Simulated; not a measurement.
## Stack of 1T-PdSeTe under Al2STe, unshifted in a perpendicular field

Aim: how the stack of 1T-PdSeTe under Al2STe, unshifted screens a field along its normal, and what the field does to its bands. A positive field points along +c.

Method: plane-wave DFT, PBE-D4, built-in PAW.

Most raw output is cut from this account.

## (1) The structure

The cell holds 7 atoms: 2 Te, 1 Pd, 1 Se, 2 Al and 1 S. Its edges and angles: a = 3.855 Å, b = 3.855 Å, c = 51.182 Å, α = 90.0°, β = 90.0°, γ = 120.0°. Regions: layer 1: 1T-PdSeTe, 3 atoms (1 Te, 1 Pd and 1 Se); layer 2: Al2STe, 4 atoms (1 Te, 2 Al and 1 S). Vacuum lies along c.

## (2) Relaxing the slab

The starting cell is a guess, so the in-plane lattice and the atoms are relaxed first, with the slab cut off from its images along the normal.

File input.yaml:

```yaml
crystal:
  lattice:
    - [3.8549, 0.0, 0.0]
    - [-1.92745, 3.338441329, 0.0]
    - [0.0, 0.0, 51.1818050497]
  atoms:
    - { symbol: Te, position: [0.6666666667, 0.3333333333, 0.4015098721] }
    - { symbol: Pd, position: [0.0, 0.0, 0.4292077518] }
    - { symbol: Se, position: [0.3333333333, 0.6666666667, 0.4495847636] }
    - { symbol: Te, position: [0.3333333333, 0.6666666667, 0.5121069821] }
    - { symbol: Al, position: [0.0, 0.0, 0.5395668498] }
    - { symbol: Al, position: [0.0, 0.0, 0.5868492776] }
    - { symbol: S, position: [0.3333333333, 0.6666666667, 0.5984901279] }
  periodic: [true, true, false]
kpoints:
  mp_grid: { grid: [12, 12, 1] }
hamiltonian:
  xc: pbe
  dispersion: d4
scf:
  occupations: { method: fermi_dirac, width: 0.05 }
  convergence: { dr2_threshold: 1.0e-09 }
relax:
  f_tol: 0.004
  max_steps: 90
  cell: {}
output:
  write_potential: true
  write_density: true
  volumetric_format: npy
```

On the command line:

```console
$ dft run input.yaml --threads 4 --pin off --max-ram 6144MiB --backend cpu --events-out ev --progress --plain --runs-dir out
```

The job ended after 86 s (4 threads of Intel Xeon 6975P-C (Granite Rapids), shared host; peak memory 1.4 GiB).

The steps of the relaxation:

```csv
step,energy less that of the first step (eV),largest force component (eV/Å),volume (Å³)
1,0.0000,1.4693,658.68
2,-0.3932,0.7168,662.48
3,-0.5392,0.1870,662.24
4,-0.5937,0.1310,654.41
5,-0.6024,0.0169,648.66
6,-0.6031,0.0396,645.82
7,-0.6031,0.0070,645.95
8,-0.6031,0.0057,645.94
9,-0.6031,0.0001,645.94
10*,-0.6025,0.0001,645.94
```

Relaxation steps marked * repeat the geometry before them on a plane-wave basis chosen anew for their cell, so energy and pressure can jump there.

Forces are held to the 6 operations that the run works with; a distortion that breaks them can't arise in this run.

```
cell as run  before  after  change
      a (Å)   3.855  3.817  -1.0 %
      b (Å)   3.855  3.817  -1.0 %
```

The atoms that moved most (Å, along periodic axes as changes of fractional coordinates times the final cell, across vacuum about the mean position):

```
atom     dx     dy      dz  length
  S7  0.000  0.000   0.650   0.650
 Te1  0.000  0.000  -0.537   0.537
 Pd2  0.000  0.000  -0.503   0.503
 Al6  0.000  0.000   0.307   0.307
 Se3  0.000  0.000  -0.251   0.251
 Al5  0.000  0.000   0.170   0.170
 Te4  0.000  0.000   0.164   0.164
```

Numbers from this step:

```
energy at zero smearing : -28383.9129 eV
```

The lattice constant a goes from 3.855 to 3.817 Å.

## (3) Single point, field 0

A sawtooth potential applies the field, turning back in the middle of the vacuum. With the dipole correction the typed value is the field outside the slab. The induced dipole is small, so the SCF threshold is tight.

The cell differs from the one that the last finished run ended in (c 51.182 → 29.268 Å).

File input.yaml:

```yaml
crystal:
  lattice:
    - [3.8174356719, 0.0, 0.0]
    - [-1.9087178359, 3.3059962692, 0.0]
    - [0.0, 0.0, 29.2679662647]
  atoms:
    - { symbol: Te, position: [0.6666666667, 0.3333333333, 0.3075034295] }
    - { symbol: Pd, position: [0.0, 0.0, 0.3570920339] }
    - { symbol: Se, position: [0.3333333333, 0.6666666667, 0.4013248614] }
    - { symbol: Te, position: [0.3333333333, 0.6666666667, 0.5248538189] }
    - { symbol: Al, position: [0.0, 0.0, 0.5730551669] }
    - { symbol: Al, position: [0.0, 0.0, 0.6604531783] }
    - { symbol: S, position: [0.3333333333, 0.6666666667, 0.6924965705] }
kpoints:
  mp_grid: { grid: [12, 12, 1] }
  band_path:
    path: [[0, 0, 0], [0.5, 0, 0], [0.33333333, 0.33333333, 0], [0, 0, 0]]
    npoints: 16
hamiltonian:
  xc: pbe
  dispersion: d4
scf:
  occupations: { method: fermi_dirac, width: 0.02585 }
  convergence: { dr2_threshold: 1.0e-10 }
efield:
  axis: 3
  dipole_correction: true
  ramp_position: 0.97
  ramp_width: 0.06
  amplitude: 0
output:
  dos: { projected: true, e_range: [-6, 5] }
  bader: true
  write_potential: true
  write_density: true
  volumetric_format: npy
  elf: true
```

Elapsed: 24 s, on 4 threads; peak memory 1.2 GiB; 94 s of CPU time.

Numbers from this step:

- dipole along the normal: -0.03360 e·Å
- gap along the path: 0.3086 eV
- smallest direct gap along the path: 0.6940 eV
- step between the vacuum levels: 0.4818 eV
- ionisation energy, upper face: 4.997 eV
- electron affinity, upper face: 4.688 eV
- ionisation energy, lower face: 4.515 eV
- gap, the smaller of path and mesh: 0.3086 eV

Running mean over a fixed 2.8 Å (it still follows the layers) of the planar mean; the ramp of the sawtooth is left out. The electron's electrostatic potential energy less the Fermi level by z:

z (Å), electron's electrostatic potential energy less the Fermi level (eV) and a bar from the least value:
```
        4       4.38 #############################
        5       4.37 #############################
        6       4.28 ############################
        7       3.08 #########################
        8       1.07 ###################
        9      -2.89 ########
       10      -5.49 #
       11      -5.80 
       12      -1.82 ###########
       13       1.62 #####################
       14       1.88 ######################
       15      -0.77 ##############
       16      -2.72 #########
       17      -1.97 ###########
       18      -1.17 #############
       19      -3.02 ########
       20      -3.90 #####
       21      -1.00 ##############
       22       3.39 ##########################
       23       4.78 ##############################
       24       4.85 ##############################
       25       4.86 ##############################
       26       4.86 ##############################
```

The density of states has structure finer than the step of the table below, so its rows give means over 0.25 eV, whole bins alone (the curve runs from -6 to 2.16 eV). Peaks (eV: height): -5.310: 14.7, -5.060: 13.1, -5.010: 24.2, -4.920: 13.8, -3.680: 12.8, -3.020: 14.4, -2.800: 13.5.

Density of states against energy, zero at the Fermi level of the run, which the smearing sets inside the gap; means over each step:

energy (eV), density of states (states/eV a cell) and a bar:
```
    -5.75        3.2 ########
    -5.50        4.3 ###########
    -5.25        4.5 ###########
    -5.00       11.8 ##############################
    -4.75        2.9 #######
    -4.50        5.4 ##############
    -4.25        6.3 ################
    -4.00        8.0 ####################
    -3.75       10.1 ##########################
    -3.50        4.6 ############
    -3.25        4.5 ###########
    -3.00        6.3 ################
    -2.75        6.9 #################
    -2.50        4.0 ##########
    -2.25        3.1 ########
    -2.00        6.4 ################
    -1.75        4.6 ############
    -1.50        5.9 ###############
    -1.25        4.9 ############
    -1.00        3.3 ########
    -0.75        2.4 ######
    -0.50        2.1 #####
    -0.25        1.9 #####
     0.00        0.0 
     0.25        1.3 ###
     0.50        3.6 #########
     0.75        2.6 #######
     1.00        3.9 ##########
     1.25        4.8 ############
     1.50        3.6 #########
     1.75        1.8 #####
     2.00        1.3 ###
```

Projected DOS per atom over height of the atomic layer and energy from the Fermi level. Layers: Te Pd Se Te Al Al S from below.

Ten even steps from '_' (0.00 states/eV) to '@' (3.95 states/eV), each cell a mean:
```
__________..__
..________..__
--..::____..__
::..::________
::..::________
______________
____..________
..__....______
..__::..______
::..----..__..
::..::::..____
--::::::..____
..::..::____..
::**::--..__::
__++__..____--
__**__......**
..##::......==
::++::______..
::==..______..
::@@--..____..
--==......____
....__..::....
```
Columns: height of the atomic layer (Å) from 9 to 20.3 (not evenly spaced); rows upwards: energy from the Fermi level (eV) from -5.96 to 2.14.

The electronic bands at the labelled points (eV, zero at the Fermi level of the run, which the smearing sets inside the gap):

```csv
point,band 36,band 37,band 38,band 39,band 40,band 41,band 42,band 43
Γ,-0.27,-0.27,-0.14,-0.14,1.40,1.83,1.83,3.57
halfway,-1.22,-1.13,-0.89,-0.64,0.30,1.46,1.72,2.69
M,-2.14,-2.10,-1.73,-1.61,0.80,1.15,1.46,2.05
halfway,-2.46,-2.05,-1.98,-1.51,0.53,0.96,1.39,2.68
K,-2.39,-2.09,-2.00,-1.71,0.20,0.78,1.12,2.92
halfway,-1.70,-1.64,-1.17,-0.48,0.53,0.80,2.27,2.96
Γ,-0.27,-0.27,-0.14,-0.14,1.40,1.83,1.83,3.57
```

Electrostatic potential energy in the ca plane at fractional y = 0.667, with atoms of Se and Te and S within 0.2 Å of it. With pseudopotentials it is smooth inside the atoms' cores, unlike the true potential.

Ten even steps from '0' (-18 eV) to '9' (6 eV), each cell a mean:
```
99999999999999865566678899999999988876678887
99999999999999753456667899999999998876567887
99999999999999865567778899999999988877678887
99999999999999887778887667899998753567788998
99999999999999988889874000489997212126899999
99999999999999999999860132079984199814899999
99999999999999999999850353069983399933899999
99999999999999999999860131179985189714899999
99999999999999988888885101589997301037889999
99999999999999877778887777899998765577788998
```
Columns run along c (16.0 Å, from fractional 0.11 to 0.65 of the cell; values clipped at the 3rd and 97th percentile), rows up along a (3.8 Å). Atoms in or near the plane, at fractional coordinates: Se at (0.40, 0.33), Te at (0.52, 0.33).

ELF in the ca plane at fractional y = 0.667, with atoms of Se and Te and S within 0.2 Å of it. It is the smooth field of the valence electrons, not physical close to the nuclei.

Values, 6 rows by 16 columns, each cell a mean:
```
0.63 0.55 0.26 0.21 0.13 0.02 0.13 0.32 0.44 0.46 0.57 0.31 0.28 0.08 0.01 0.00
0.60 0.53 0.25 0.29 0.27 0.05 0.26 0.45 0.54 0.43 0.49 0.39 0.44 0.20 0.03 0.00
0.31 0.30 0.26 0.68 0.74 0.22 0.62 0.49 0.63 0.29 0.16 0.64 0.82 0.72 0.26 0.02
0.05 0.06 0.31 0.49 0.70 0.36 0.59 0.09 0.42 0.20 0.10 0.71 0.41 0.89 0.47 0.05
0.08 0.10 0.30 0.59 0.75 0.33 0.61 0.18 0.48 0.22 0.10 0.70 0.58 0.87 0.43 0.04
0.43 0.39 0.24 0.60 0.66 0.16 0.57 0.57 0.67 0.33 0.24 0.59 0.78 0.59 0.17 0.01
```
Columns run along c (16.0 Å, from fractional 0.28 to 0.82 of the cell), rows up along a (3.8 Å). Atoms in or near the plane, at fractional coordinates: Se at (0.40, 0.33), Te at (0.52, 0.33), S at (0.69, 0.33).

Valence density in the ca plane at fractional y = 0.667, with atoms of Se and Te and S within 0.2 Å of it. It is the smooth field of the valence electrons, not physical close to the nuclei.

Ten steps, logarithmic in the rise over the least value, from '0' (0 e/Å³) to '9' (28 e/Å³), each cell a mean:
```
00000000000000000011121111100000000000111000
00000000000000000011222221100000000000000000
00000000000000000011111111110000000001111000
00000000000000000001111111111100000112211100
00000000000000000000000011233210001234421100
00000000000000000000000012588521001357742100
00000000000000000000000012699621001368852100
00000000000000000000000012477421001257642100
00000000000000000000000011233210000123321100
00000000000000000001111111111100000011111100
```
Columns run along c (16.0 Å, from fractional 0.06 to 0.61 of the cell), rows up along a (3.8 Å). Atoms in or near the plane, at fractional coordinates: Se at (0.40, 0.33), Te at (0.52, 0.33).

The gap is 0.31 eV, with the valence edge 5.00 eV and the conduction edge 4.69 eV under the upper vacuum level. Spin-orbit coupling, left out in this run, matters for the bands of elements this heavy.

## (4) Atoms held, field 0.03 V/Å

input.yaml, as its differences from that of step 3:

```diff
@@ -29,6 +29,4 @@
   ramp_width: 0.06
-  amplitude: 0
+  amplitude: 0.03
 output:
-  dos: { projected: true, e_range: [-6, 5] }
-  bader: true
   write_potential: true
@@ -36,2 +34 @@
   volumetric_format: npy
-  elf: true
```

The job ended after 11 s (4 threads; peak memory 1.1 GiB).

The dipole is -0.00696 e·Å, 0.0266 e·Å from its value without field, and the gap 0.299 eV.

## (5) Atoms held, field -0.03 V/Å

input.yaml, as its differences from that of step 4:

```diff
@@ -29,3 +29,3 @@
   ramp_width: 0.06
-  amplitude: 0.03
+  amplitude: -0.03
 output:
```

It took 11 s on 4 threads; peak memory 1.1 GiB; 42 s of CPU time.

The dipole is -0.0602 e·Å, -0.0266 e·Å from its value without field, and the gap 0.317 eV.

## (6) Atoms held, field 0.15 V/Å

input.yaml, as its differences from that of step 5:

```diff
@@ -29,3 +29,3 @@
   ramp_width: 0.06
-  amplitude: -0.03
+  amplitude: 0.15
 output:
```

Run time: 11 s. Hardware: 4 threads; peak memory 1.1 GiB; 42 s of CPU time.

The dipole is 0.1000 e·Å, 0.134 e·Å from its value without field, and the gap 0.252 eV.

## (7) Atoms held, field 0.25 V/Å

input.yaml, as its differences from that of step 6:

```diff
@@ -29,3 +29,3 @@
   ramp_width: 0.06
-  amplitude: 0.15
+  amplitude: 0.25
 output:
```

Run time: 11 s. Hardware: 4 threads; peak memory 1.1 GiB.

The dipole is 0.190 e·Å, 0.223 e·Å from its value without field, and the gap 0.211 eV.

## (8) Atoms held, field -0.25 V/Å

input.yaml, as its differences from that of step 7:

```diff
@@ -29,4 +29,6 @@
   ramp_width: 0.06
-  amplitude: 0.25
+  amplitude: -0.25
 output:
+  dos: { projected: true, e_range: [-6, 5] }
+  bader: true
   write_potential: true
@@ -34 +36,2 @@
   volumetric_format: npy
+  elf: true
```

It took 23 s on 4 threads; peak memory 1.2 GiB.

The dipole is -0.255 e·Å, -0.221 e·Å from its value without field, and the gap 0.350 eV.

## (9) Response, atoms held

This step: plane-wave DFT, PBE-D4, built-in PAW; response to a field along the normal, atoms held.

The dipoles give the slope, and the difference of two potentials shows where the field is screened.

Numbers from this step:

| Property | Result |
| --- | --- |
| equivalent conductor thickness p/(ε₀AE) | 12.73 Å |
| distance between the outer atoms | 11.27 Å |

Dipole of the cell against applied field:

| applied field (V/Å) | dipole of the cell (e·Å) |
| --- | --- |
| -0.250 | -0.255 |
| -0.030 | -0.0602 |
| 0.000 | -0.0336 |
| 0.030 | -0.00696 |
| 0.150 | 0.1000 |
| 0.250 | 0.190 |

Local field over the applied field, running mean. From the potentials at -0.03 and 0.03 V/Å; running mean over 2.5 Å. The local field over applied field by z:

| z (Å) | local field over applied field |
| --- | --- |
| 4.5 | 0.995 |
| 5.0 | 0.988 |
| 5.5 | 0.969 |
| 6.0 | 0.928 |
| 6.5 | 0.843 |
| 7.0 | 0.706 |
| 7.5 | 0.537 |
| 8.0 | 0.363 |
| 8.5 | 0.204 |
| 9.0 | 0.0855 |
| 9.5 | 0.0224 |
| 10.0 | -6.6e-4 |
| 10.5 | -0.00406 |
| 11.0 | 0.00586 |
| 11.5 | 0.0402 |
| 12.0 | 0.101 |
| 12.5 | 0.165 |
| 13.0 | 0.211 |
| 13.5 | 0.225 |
| 14.0 | 0.204 |
| 14.5 | 0.148 |
| 15.0 | 0.0795 |
| 15.5 | 0.0355 |
| 16.0 | 0.0356 |
| 16.5 | 0.0506 |
| 17.0 | 0.0689 |
| 17.5 | 0.101 |
| 18.0 | 0.130 |
| 18.5 | 0.123 |
| 19.0 | 0.113 |
| 19.5 | 0.123 |
| 20.0 | 0.163 |
| 20.5 | 0.255 |
| 21.0 | 0.406 |
| 21.5 | 0.581 |
| 22.0 | 0.747 |
| 22.5 | 0.876 |
| 23.0 | 0.950 |
| 23.5 | 0.981 |
| 24.0 | 0.994 |
| 24.5 | 0.998 |
| 25.0 | 0.999 |

(Part 1 of 2 ends here.)

[Logs are printed without paths, hosts, clocks, repeated set-up lines and the standing remarks that a program may print on its own settings, such as how far it seeks lower states.]

[Hosts, paths, dates, database ids (printed as entryN), source tags and the programs' standing remarks are cut or masked in the printed files.]

[Maps of the electrostatic potential energy from the program leave out the sawtooth potential of an applied field or a dipole correction, so their vacuum need not be flat; planar profiles and work functions include it.]

[The density of states shown here was stored with 400 of the rows of the run's finer table, so its peaks can read low, often by over a quarter, or be missed, and its means over a window can be off by a tenth or more.]
